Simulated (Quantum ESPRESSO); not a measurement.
Field gradients of Rb₃InBr₆ from a PBE PAW density (pw.x of a modified build of Quantum ESPRESSO, JTH datasets) with the all-electron reconstruction of Petrilli and co-workers. The input of pw.x:

```
&CONTROL
  calculation = 'scf'
  prefix = 'x'
  pseudo_dir = './pseudo'
  outdir = './out'
  tprnfor = .true.
/
&SYSTEM
  ibrav = 0
  nat = 10
  ntyp = 3
  ecutwfc = 40
  ecutrho = 160
  occupations = 'fixed'
  nbnd = 45
/
&ELECTRONS
  conv_thr = 1e-11
/
ATOMIC_SPECIES
Rb 85.468 Rb.GGA_PBE-JTH.UPF
In 114.818 In.GGA_PBE-JTH.UPF
Br 79.904 Br.GGA_PBE-JTH.UPF
CELL_PARAMETERS angstrom
    0.000000000000     5.951890000000     5.951890000000
    5.951890000000     0.000000000000     5.951890000000
    5.951890000000     5.951890000000     0.000000000000
ATOMIC_POSITIONS crystal
Rb     0.750000000000     0.750000000000     0.750000000000
Rb     0.250000000000     0.250000000000     0.250000000000
Rb     0.500000000000     0.500000000000     0.500000000000
In     0.000000000000     0.000000000000     0.000000000000
Br     0.772890000000     0.227110000000     0.227110000000
Br     0.227110000000     0.772890000000     0.772890000000
Br     0.227110000000     0.772890000000     0.227110000000
Br     0.772890000000     0.227110000000     0.772890000000
Br     0.227110000000     0.227110000000     0.772890000000
Br     0.772890000000     0.772890000000     0.227110000000
K_POINTS automatic
4 4 4 0 0 0
```
The cell comes from the Materials Project (a computed structure). It is Rb3InBr6 in Fm-3m; whether this form has been observed was not checked. Stability against distortions was not tested.

Vzz is the sum of three terms, each taken along its main axis: the smooth valence density, the ions (nucleus and frozen core) with the augmentation charges of all other spheres, and the all-electron minus smooth density in the atom's own sphere. The split hangs on the datasets.  Cores are frozen. Against all-electron runs on small test molecules, this scheme's |Vzz| missed by −5 % on Br.

```
site                          smooth valence density  ions and other spheres  own sphere  Vzz (a.u.)
----------------------------  ----------------------  ----------------------  ----------  ----------
Br (atoms 5, 6, 7, 8, 9, 10)                  -0.123                   0.188  (withheld)  (withheld)
```

Task: Some entries are withheld; supply them.

Result: 
- Br (atoms 5, 6, 7, 8, 9, 10), own sphere: 2.444
- Br (atoms 5, 6, 7, 8, 9, 10), Vzz (a.u.): 2.509
